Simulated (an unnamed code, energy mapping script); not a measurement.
# MnI: J from the energies of magnetic orders, part 2 of 2

Wanted: the magnetic order of MnI, its couplings and an estimate of its ordering temperature, by PBE+U with a computed U.

PBE with U on Mn d by linear response, ortho-atomic projectors; plane waves, U on orthogonalised atomic orbitals unless named otherwise, collinear spin, no spin–orbit coupling.

So far. Step 9 (Order 6: uncompensated ++−, cell C of 6 atoms): The run ends ferrimagnetic, 75.28 meV a magnetic atom below the parallel order of its cell (energies taken at zero occupation width, not the printed F). Step 10 (Run 7 (parallel; cell D, 6 atoms)): The run ends ferromagnetic. For each magnetic atom its energy differs from the parallel run of the first cell by 0.13 meV, an error that one common reference would have brought in.

### 11. Uncompensated ++− start in cell D (6 atoms)

This order reverses 5.33 of the 12 neighbours at 5.21 Å and 1.33 of the 6 neighbours at 7.36 Å, counted for an average magnetic atom.

The input, input.yaml:

```yaml
crystal:
  lattice:
    - [0.0, 3.681062287, 3.681062287]
    - [0.0, 3.681062287, -3.681062287]
    - [-11.043186861, -3.681062287, 0.0]
  atoms:
    - { symbol: Mn, position: [0.416666667, 0.916666667, 0.833333333], spin: 4.5 }
    - { symbol: Mn, position: [0.75, 0.25, 0.5], spin: 4.5 }
    - { symbol: Mn, position: [0.083333333, 0.583333333, 0.166666667], spin: -4.5 }
    - { symbol: I, position: [0.0, 0.0, 0.0] }
    - { symbol: I, position: [0.333333333, 0.333333333, 0.666666667] }
    - { symbol: I, position: [0.666666667, 0.666666667, 0.333333333] }
magnetization:
  spin_polarized: true
kpoints:
  mp_grid: { grid: [7, 7, 7] }
hamiltonian:
  xc: pbe
  hubbard:
    sites:
      - { species: Mn, l: d, u_eff: 2.72 }
      - { site: 0, l: d, u_eff: 2.72, starting_ns: [{ spin: up, occupation_matrix: mn1_major }, { spin: down, occupation_matrix: mn1_minor }] }
      - { site: 1, l: d, u_eff: 2.72, starting_ns: [{ spin: up, occupation_matrix: mn1_major }, { spin: down, occupation_matrix: mn1_minor }] }
      - { site: 2, l: d, u_eff: 2.72, starting_ns: [{ spin: up, occupation_matrix: mn1_minor }, { spin: down, occupation_matrix: mn1_major }] }
    projectors: ortho-atomic
    occupation_matrices:
      mn1_major:
        matrix:
          - [0.999, 0.0, 0.0, 0.0, 0.0]
          - [0.0, 0.999, 0.0, 0.0, 0.0]
          - [0.0, 0.0, 0.999, 0.0, 0.0]
          - [0.0, 0.0, 0.0, 0.999, 0.0]
          - [0.0, 0.0, 0.0, 0.0, 0.999]
      mn1_minor:
        matrix:
          - [0.006, 0.0, 0.0, 0.0, 0.0]
          - [0.0, 0.027, 0.0, 0.0, 0.0]
          - [0.0, 0.0, 0.027, 0.0, 0.0]
          - [0.0, 0.0, 0.0, 0.006, 0.0]
          - [0.0, 0.0, 0.0, 0.0, 0.027]
scf:
  occupations: { method: fermi_dirac, width: 0.05 }
output:
  eigenvalues: true
```

Started as:

```
> dft run input.yaml --threads 4 --pin off --max-ram 8192MiB --backend cpu --events-out ev --progress --plain --runs-dir out
```

Elapsed: 84 s, on 4 threads of Arm Neoverse V1, shared host; peak memory 1.6 GiB.

The run ends ferrimagnetic, 60.00 meV a magnetic atom below the parallel order of its cell (energies taken at zero occupation width, not the printed F).

### 12. Mapping onto a Heisenberg model

Each energy difference is a sum of couplings weighted by the pairs that the order reverses. A few near shells are fitted to the differences by least squares. Energies are those extrapolated to zero occupation width, not the free energies F.

Energies from the parallel order of the same cell:

```
                      order  atoms  energy (meV a magnetic atom)  moments (μB)  moments kept as typed  opposed neighbours at 5.21, 7.36 Å
         parallel in cell A      4                          0.00          5.17                    yes                                0, 0
   compensated +− in cell A      4                        -83.90          5.11                    yes                                8, 0
         parallel in cell B      4                          0.00          5.16                    yes                                0, 0
   compensated +− in cell B      4                        -64.75          5.13                    yes                                6, 6
         parallel in cell C      6                          0.00          5.17                    yes                                0, 0
uncompensated ++− in cell C      6                        -75.28  5.07 to 5.15                    yes                          6.67, 2.67
         parallel in cell D      6                          0.00          5.17                    yes                                0, 0
uncompensated ++− in cell D      6                        -60.00  5.09 to 5.14                    yes                          5.33, 1.33
```

Fitted to E = −Σ J e·e over ordered pairs of unit vectors (J > 0 favours parallel moments):

```
 pair  distance (Å)  neighbours  J (meV)
Mn–Mn          5.21          12    -5.39
Mn–Mn          7.36           6   -0.140
```

Adding the shell at 9.02 Å gives -5.4, -0.14 and 0.025 meV and a mean-field temperature of 168 K.

Limits of this fit: some orders are gapless and others have a gap.

In mean field these couplings order at 165 K, and give a Curie–Weiss temperature of -507 K.

### 13. Ordering temperature by Monte Carlo

Mean field ignores fluctuations and overstates the ordering temperature, so the model is also sampled. The heat capacity peaks where order sets in.

Classical unit spins with these couplings on 8×8×6 copies of a cell that holds the lowest order (768 spins), heat-bath sweeps, cooled from random directions, 1177 sweeps to settle and 3532 measured at each temperature, averaged over 4 runs.

```
T (K)  order along the lowest pattern  net moment  heat capacity (k_B a spin)
 19.8                            0.04        0.01                        1.04
 33.8                            0.05        0.01                        1.08
 54.9                            0.06        0.01                        1.97
 68.9                            0.08        0.01                        1.00
 82.9                            0.07        0.01                        0.82
  104                            0.06        0.01                        0.64
  118                            0.06        0.01                        0.55
  132                            0.06        0.01                        0.48
  146                            0.05        0.02                        0.42
  167                            0.05        0.02                        0.36
  181                            0.05        0.02                        0.34
```

The smoothed heat capacity peaks at 54.2 K. The order column follows one pattern alone; equivalent domains or another pattern share the rest.

### 14. Beside the first set of runs

The first set of orders, under PBE+U (4 eV), took 30 min of CPU time summed over its finished orders (seed run apart), these 33 min, beside 3.8 min for the response run.

```
                           quantity  this set  first set
                   J at 5.21 Å, meV     -5.39      -4.08
                   J at 7.36 Å, meV    -0.140     -0.195
ordering temperature, mean field, K       165        123
 heat-capacity peak, Monte Carlo, K      54.2       40.8
```

The coupling that led in the first set goes from -4.08 to -5.39 meV.

### 15. Outcome

```yaml
lowest_order_tried: compensated +− in cell A
largest_fitted_value_mn_mn_at_5p21_a: -5.39 meV
ordering_temperature_mean_field: 165 K
heat_capacity_peak_monte_carlo: 54.2 K
```

What this shows: Of the orders tried, MnI prefers the order “compensated +− in cell A” under PBE+U (2.72 eV, computed), with 8 of 12 neighbours at 5.21 Å and 0 of 6 neighbours at 7.36 Å opposed, and the heat capacity of the fitted model peaks near 54 K (Monte Carlo, classical spins). The model's best pattern is not among the orders that were run. The coupling at 5.21 Å is 1.3 times that of the first set, at 1.2 times the CPU time. The largest fitted coupling is the Mn–Mn pair at 5.21 Å, antiferromagnetic at -5.4 meV, across a ligand at about 109°. The orders also reverse pairs at 9.02 and 10.41 Å, which are not fitted, so the fitted values hold their part too. With 4 differences for 2 couplings the fit misses by 2.6 meV at most, a small part of the spread. In the fitted orders moments change by up to 1.9 % against the parallel run of the same cell, so their size stays put. The fit is in doubt: some orders are gapless and others have a gap. The couplings are then rough, the small ones most of all. Monte Carlo puts the peak at 0.33 of the mean-field temperature, low enough to point to frustration or weakly coupled layers or chains. In tests on simple cubic and body-centred models such peaks lay 5 to 6 % under the bulk value. On cooling, the order along the one computed pattern stays at or under 0.09: the model settles in an equivalent domain, a degenerate mixture or another order. The Curie–Weiss temperature is 9.4 times the peak temperature in size, a mark of frustration.

[Logs and program files are shortened in this print: banners, set-up blocks, solver, clock and traceback lines can be left out without a mark of their own.]

[Logs are printed without paths, hosts, clocks, repeated set-up lines and the standing remarks that a program may print on its own settings, such as how far it seeks lower states.]

[Hosts, paths, dates, database ids (printed as entryN), source tags and the programs' standing remarks are cut or masked in the printed files.]

[Where a cell is said to come from a database of computed structures, the database is the Materials Project.]
